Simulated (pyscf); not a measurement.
6 gas-phase steps of one pattern: addition across a multiple bond or ene-type step on the singlet surface, H–O broken and C–H + C–O formed. Structures and frequencies: ωB97X-D3(BJ)/def2-SVP in PySCF. Electronic energies in kcal/mol, from the separated reactants; ΔE‡ and ΔE at ωB97M-D3(BJ)/def2-TZVP. Rows were drawn at random from the steps of this pattern with a verified saddle, stable references and no exit in the data more than 5 kcal/mol lower.

| row | step | ΔE | ΔE‡ |
|---|---|---|---|
| 1 | HO–Ti(OH)(OH)–OH + H₂C=CH–CH₃ → H₃C–CH(CH₃)–O–Ti(OH)(OH)–OH | -19.7 | ? |
| 2 | HO–Ti(OH)(OH)–OH + H₂C=CH₂ → H₃C–CH₂–O–Ti(OH)(OH)–OH | -18.6 | 47.1 |
| 3 | HO–Ge(OH)(OH)–OH + H₂C=C(CH₃)–CH₃ -> H₃C–C(CH₃)(CH₃)–O–Ge(OH)(OH)–OH | -16.9 | 40.8 |
| 4 | HO–Al(OH)–OH + H₂C=CH–CH₃ → H₃C–CH(CH₃)–O–Al(OH)–OH | -16.6 | 50.1 |
| 5 | HO–B(OH)–OH + H₂C=C(CH₃)–CH₃ → H₃C–C(CH₃)(CH₃)–O–B(OH)–OH | -15.9 | 47.6 |
| 6 | HO–GaH₂ + H₂C=CH₂ → H₃C–CH₂–O–GaH₂ | -14.4 | 51.7 |

Problem. From a straight line through the complete rows, estimate the missing barrier and say how far the line can be trusted.

Solution. Over the 5 complete rows the means are -16.5 (ΔE) and 47.5 (ΔE‡); least squares gives b = 1.30 and a = 68.9 kcal/mol, with residuals of 3.3 kcal/mol (root mean square; largest 6.1, row 3). For row 1: 68.9 + 1.30 × (-19.7) = 43.3 kcal/mol, an extrapolation. The computed barrier is 41.4 kcal/mol, 1.9 under the line. The scatter is large against the spread of the barriers, so the line says little here. Each barrier is that of the saddle found. Elements up to Kr have no core potential and no relativistic terms here.
